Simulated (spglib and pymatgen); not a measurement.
```
CELL_PARAMETERS angstrom
      7.93237     0.00000     0.00000
     -3.96619     6.86963     0.00000
      0.00000     0.00000     3.89328
ATOMIC_POSITIONS crystal
  Nd 0.59712 0.00000 0.50000
  Nd 0.40288 0.40288 0.50000
  Nd 0.00000 0.59712 0.50000
  Tl 0.26414 0.00000 0.00000
  Tl 0.73586 0.73586 0.00000
  Tl 0.00000 0.26414 0.00000
  Pd 0.33333 0.66667 0.00000
  Pd 0.66667 0.33333 0.00000
  Pd 0.00000 0.00000 0.50000
```

Task: Give the reciprocal lattice vectors (with 2π) and the volume of the Brillouin zone.

Result: rows in 1/Å:
```
0.7921  0.4573  0.0000
0.0000  0.9146  0.0000
0.0000  0.0000  1.6139
```

Zone volume 1.169 Å⁻³.

Task: Reduce the Γ-centred 6×6×10 Monkhorst–Pack mesh by symmetry and time reversal: how many points are left?

Result: 42 of 360.

Task: Which high-symmetry points and path would a band plot use?

Result: This is not unique; one that fits is the path of Hinuma et al. (seekpath, lattice type hP2): Γ–M, M–K, K–Γ, Γ–A, A–L, L–H, H–A, L–M, H–K.

| point | k1 | k2 | k3 |
|---|---|---|---|
| Γ | 0.0000 | 0.0000 | 0.0000 |
| M | 0.5000 | 0.0000 | 0.0000 |
| K | 0.3333 | 0.3333 | 0.0000 |
| A | 0.0000 | 0.0000 | 0.5000 |
| L | 0.5000 | 0.0000 | 0.5000 |
| H | 0.3333 | 0.3333 | 0.5000 |

Structure: Materials Project mp-30799, relaxed with DFT. Analysis: spglib and pymatgen, 0.01 Å.
